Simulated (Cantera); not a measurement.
## Si + Br₂ + N₂ (silicon etching in halogen gases)

Input: 1 mol Si, 4.8 mol Br₂, 91 mol N₂, at 90.0 Pa.

Method: chemical equilibrium by Gibbs-energy minimisation in Cantera with the NASA 1993 tables (ideal gas, pure condensed phases). Candidate condensed phases: Br₂, Si, Si₃N₄; 13 gas species. The tables' values for SiBr₃, SiBr are old estimates; treat these amounts as uncertain. Equilibrium is a limit: real reactors are often held back by kinetics, nucleation or transport.

| T (°C) | x N₂ | x Br | x Br₂ | x SiBr₄ | x SiBr₂ | x SiBr₃ |
|---|---|---|---|---|---|---|
| 775 | 0.943 | 0.0351 | 0.0115 | 0.0104 | 1.09e-8 | 8.10e-7 |
| 825 | 0.939 | 0.0445 | 0.00661 | 0.0103 | 1.42e-7 | 3.44e-6 |
| 875 | 0.936 | 0.0509 | 0.00337 | 0.0103 | 1.74e-6 | 1.40e-5 |
| 925 | 0.934 | 0.0543 | 0.00162 | 0.0102 | 1.93e-5 | 5.34e-5 |
| 975 | 0.933 | 0.0564 | 0.000791 | 0.00988 | 0.000180 | 0.000183 |
| 1025 | 0.930 | 0.0593 | 0.000421 | 0.00851 | 0.00121 | 0.000496 |
| 1075 | 0.924 | 0.0657 | 0.000262 | 0.00504 | 0.00431 | 0.000803 |
| 1125 | 0.918 | 0.0722 | 0.000168 | 0.00170 | 0.00769 | 0.000690 |
| 1175 | 0.915 | 0.0750 | 0.000100 | 0.000394 | 0.00926 | 0.000401 |
| 1225 | 0.914 | 0.0758 | 5.92e-5 | 8.50e-5 | 0.00975 | 0.000209 |
| 1275 | 0.914 | 0.0761 | 3.55e-5 | 1.93e-5 | 0.00990 | 0.000109 |
| 1325 | 0.914 | 0.0762 | 2.20e-5 | 4.76e-6 | 0.00995 | 5.86e-5 |
| 1375 | 0.914 | 0.0763 | 1.39e-5 | 1.27e-6 | 0.00994 | 3.25e-5 |
x: gas mole fraction; nothing condenses.

From 775 °C to 1375 °C nothing is condensed. The main Si-bearing gas is SiBr₄ at 775 °C and SiBr₂ at 1375 °C.
